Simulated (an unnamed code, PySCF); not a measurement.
FH3MoN2S, SMILES [NH]=[Mo]([NH2])([F])=[S], multiplicity 1. Atoms are numbered in the order given.

```xyz
8

Mo    -0.1046    -0.0188    -0.1862
N      0.6485    -0.9751    -1.3884
H      1.3234    -1.6663    -1.7132
S      0.9004    -0.2246     1.6656
F     -1.8929    -0.4989    -0.0362
N      0.0865     1.7765    -0.8014
H      0.3995     2.0326    -1.7332
H      0.0834     2.5772    -0.1738
```

Geometry optimised at PBE0-D3(BJ)/def2-SVP. The spin state was assumed, not searched. The structure was generated by enumeration; whether it is a known compound was not checked. The def2 effective core potentials stand for the cores of Mo; spin–orbit coupling is left out. The values are those of a single conformer.

Two levels are set side by side: PBE-D3(BJ)/def2-SVP (unnamed code) and PBE0-D3(BJ)/def2-SVP (unnamed code). Each level has its own optimised geometry; the coordinates shown are those of the second. Frequencies come from the Hessian of PySCF at each geometry. Differences are taken from unrounded values.

```tsv
quantity	PBE0-D3(BJ)	PBE-D3(BJ)	PBE-D3(BJ) minus PBE0-D3(BJ)
mean bond length (Å)	1.521	1.536	0.015
bond Mo1–N2 (Å)	1.711	1.736	0.025
bond Mo1–S4 (Å)	2.117	2.140	0.023
bond Mo1–F5 (Å)	1.858	1.873	0.015
bond Mo1–N6 (Å)	1.907	1.925	0.018
bond N2–H3 (Å)	1.019	1.028	0.009
bond N6–H7 (Å)	1.016	1.024	0.009
bond N6–H8 (Å)	1.017	1.026	0.009
highest harmonic wavenumber (cm⁻¹)	3691	3572	-119
mean harmonic wavenumber (cm⁻¹)	1073	1031	-42
zero-point energy (kcal/mol)	27.60	26.53	-1.07
```

Exact exchange shortens and stiffens bonds; PBE has none. Differences between two approximate levels are no errors against the true value.
